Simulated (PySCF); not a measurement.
Gas-phase reaction: NH2OH + 2 H2SiO = H3SiNH2 + SiO(OH)2

Method: PySCF energies (xtb for GFN2) plus ideal-gas RRHO corrections (1 bar). † marks an energy on the PBE0/def2-TZVP geometry and frequencies; other levels use their own. MP2 and CCSD(T) freeze the core. All species are closed-shell singlets. H2SiO, H3SiNH2, SiO(OH)2: computed as isolated molecules; such fragments, hydroxides, amides, oligomers or adducts are transient or little studied in the gas. MP2 isn't extrapolated to the basis-set limit. CCSD(T) isn't extrapolated to the basis-set limit. Warning, large T1 diagnostic: H2SiO (CCSD(T)/def2-SVP†).

MP2/def2-TZVPP† gives ΔH°(298 K) = -622 kJ.

Task: What do CCSD(T)/def2-SVP†, ωB97M-V/def2-TZVP†, GFN2-xTB give?

Result: CCSD(T)/def2-SVP†: -562 kJ; ωB97M-V/def2-TZVP†: -610 kJ; GFN2-xTB: -308 kJ. For scale, ΔH°(298 K) is -622 kJ at this level, -610 kJ at ωB97M-V/def2-TZVP†, and runs from -642 to -308 kJ over the 20 levels computed.
